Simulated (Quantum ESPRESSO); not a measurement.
## Electric field gradients in Cs2YTlF6

```yaml
crystal:
  lattice:
    - [0.00000, 4.81253, 4.81253]
    - [4.81253, 0.00000, 4.81253]
    - [4.81253, 4.81253, 0.00000]
  atoms:
    - { symbol: Cs, position: [0.75000, 0.75000, 0.75000] }
    - { symbol: Cs, position: [0.25000, 0.25000, 0.25000] }
    - { symbol: Y, position: [0.00000, 0.00000, 0.00000] }
    - { symbol: Tl, position: [0.50000, 0.50000, 0.50000] }
    - { symbol: F, position: [0.77525, 0.22475, 0.22475] }
    - { symbol: F, position: [0.22475, 0.77525, 0.77525] }
    - { symbol: F, position: [0.22475, 0.77525, 0.22475] }
    - { symbol: F, position: [0.77525, 0.22475, 0.77525] }
    - { symbol: F, position: [0.22475, 0.22475, 0.77525] }
    - { symbol: F, position: [0.77525, 0.77525, 0.22475] }
```
Geometry: a computed entry of the Materials Project; it was not checked against measured cells. It is Cs2YTlF6 in Fm-3m; whether this form has been observed was not checked. Stability against distortions was not tested. The run has no spin polarisation.

Computed: field gradients by the PAW reconstruction of the field gradient on a scalar-relativistic PBE ground state (a modified build of Quantum ESPRESSO, JTH datasets), 22.5 Ha, k-mesh 4×4×4 through Γ.

```
site                         site symmetry  Vzz (10²¹ V/m²)   η_Q  ∣C_Q∣ (MHz)
---------------------------  -------------  ---------------  ----  -----------
Cs (atoms 1, 2)                       -43m                0     –    0 (¹³³Cs)
Y (atom 3)                            m-3m                0     –            –
Tl (atom 4)                           m-3m                0     –            –
F (atoms 5, 6, 7, 8, 9, 10)            4mm             0.98  0.00            –
```

Quadrupole moments taken as inputs (sizes, barn, from the tables of PySCF and pymatgen): ¹³³Cs 0.00343.

Convention: |Vzz| is the largest principal value, η_Q = (Vxx − Vyy)/Vzz, |C_Q| = |eQVzz/h|. Cores are frozen. Against all-electron runs on small test molecules, this scheme's |Vzz| missed by −6 to +4 % (−29 % in KF) on F.
